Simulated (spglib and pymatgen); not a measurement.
This cell was written in a non-standard basis with a shifted origin.

```
CELL_PARAMETERS angstrom
     -1.43893    -0.49844    -2.57573
     10.69121   -12.61651    -1.79315
     -4.68766    -6.06791     2.05496
ATOMIC_POSITIONS crystal
  H  0.54792 0.21495 0.47826
  H  0.64712 0.51475 0.57966
  N  0.14702 0.01375 0.07886
  N  0.94772 0.41505 0.87876
  N  0.49692 0.56425 0.92956
  N  0.09752 0.36485 0.52896
  N  0.39812 0.26525 0.82816
  N  0.34702 0.61425 0.27936
  N  0.84802 0.11545 0.77856
  N  0.44772 0.91425 0.37796
  N  0.99822 0.06585 0.42856
  N  0.89872 0.76535 0.32706
  N  0.19682 0.66385 0.62936
  N  0.74732 0.81545 0.67996
  N  0.04802 0.71595 0.97906
  N  0.79692 0.46445 0.22976
  N  0.29632 0.96435 0.73086
  N  0.24732 0.31465 0.17916
  N  0.69812 0.16545 0.12836
  Ti 0.62242 0.68995 0.80426
  Ti 0.37182 0.43835 0.05386
  Ti 0.17552 0.83845 0.84656
  Ti 0.52252 0.38915 0.70326
  Ti 0.32132 0.78825 0.50476
  Ti 0.97082 0.24155 0.65906
  Ti 0.46942 0.73635 0.15666
  Ti 0.77542 0.64295 0.45126
  Ti 0.41962 0.08675 0.60666
  Ti 0.27102 0.13815 0.95526
  Ti 0.57262 0.03975 0.25366
  Ti 0.92402 0.59155 0.10266
  Ti 0.22422 0.48815 0.39886
  Ti 0.87372 0.94145 0.55316
  Ti 0.01952 0.89125 0.21136
  Ti 0.12502 0.18905 0.29816
  Ti 0.07002 0.54065 0.75976
  Ti 0.67252 0.34055 0.35466
  Ti 0.72562 0.99335 0.90126
  Ti 0.82322 0.29135 0.00406
```

**Question.** Find the space group, the conventional cell and the occupied Wyckoff positions.

**Answer.** Monoclinic, point group 2/m, Pearson symbol mS78; the primitive cell holds 39 atoms. Sites, in one of the equivalent choices of origin:

Space group C2/m (No. 12); a = 15.5921 Å, b = 2.9922 Å, c = 16.8893 Å, α = γ = 90.00°, β = 105.77°

| atom | site | symmetry | x | y | z |
|---|---|---|---|---|---|
| Ti | 4i | m | 0.3004 | 0.0000 | 0.0766 |
| Ti | 4i | m | 0.1044 | 0.0000 | 0.0264 |
| Ti | 4i | m | 0.0004 | 0.5000 | 0.1285 |
| Ti | 4i | m | 0.1002 | 0.0000 | 0.7781 |
| Ti | 4i | m | 0.2967 | 0.0000 | 0.3242 |
| Ti | 4i | m | 0.0034 | 0.5000 | 0.3767 |
| Ti | 4i | m | 0.0993 | 0.0000 | 0.5243 |
| Ti | 4i | m | 0.2992 | 0.0000 | 0.5735 |
| Ti | 4i | m | 0.0998 | 0.0000 | 0.2733 |
| Ti | 4i | m | 0.1998 | 0.5000 | 0.1749 |
| H | 4i | m | 0.1003 | 0.0000 | 0.6499 |
| N | 4i | m | 0.0998 | 0.0000 | 0.4004 |
| N | 4i | m | 0.3000 | 0.0000 | 0.6994 |
| N | 4i | m | 0.3003 | 0.0000 | 0.2010 |
| N | 4i | m | 0.0993 | 0.0000 | 0.9005 |
| N | 4i | m | 0.0994 | 0.0000 | 0.1489 |
| N | 4i | m | 0.0001 | 0.5000 | 0.2506 |
| N | 4i | m | 0.3000 | 0.0000 | 0.4498 |
| N | 2d | 2/m | 0.0000 | 0.5000 | 0.5000 |
| N | 4i | m | 0.1992 | 0.5000 | 0.0494 |

The structure is the DFT-relaxed one (GGA, GGA+U or r2SCAN) of Materials Project entry mp-675452. Analysis: spglib and pymatgen, 0.01 Å.
